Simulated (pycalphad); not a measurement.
# Effect of Ti content in Nb-Ti

All values are pycalphad results on the COST 507 light-alloy database (1999) (1 atm), not direct measurements. The database dates from 1999; later assessments differ in places, in temperatures and in the compounds included. Phase fractions are per mole of atoms. Kinetics are ignored, which matters at the lower temperatures.

| alloy | liquidus (°C) | first solid | solidus (°C) | phases at 1077 °C |
|---|---|---|---|---|
| Nb-1.52Ti (at.%) | 2462 | bcc | 2449 | bcc 1.00 |
| Nb-3.05Ti (at.%) | (withheld) | bcc | (withheld) | bcc 1.00 |
| Nb-6.1Ti (at.%) | 2418 | bcc | 2374 | bcc 1.00 |
| Nb-24.4Ti (at.%) | 2255 | bcc | 2155 | bcc 1.00 |

Q: Complete the blanks.

A: 
- Nb-3.05Ti (at.%), liquidus (°C): 2447
- Nb-3.05Ti (at.%), solidus (°C): 2423
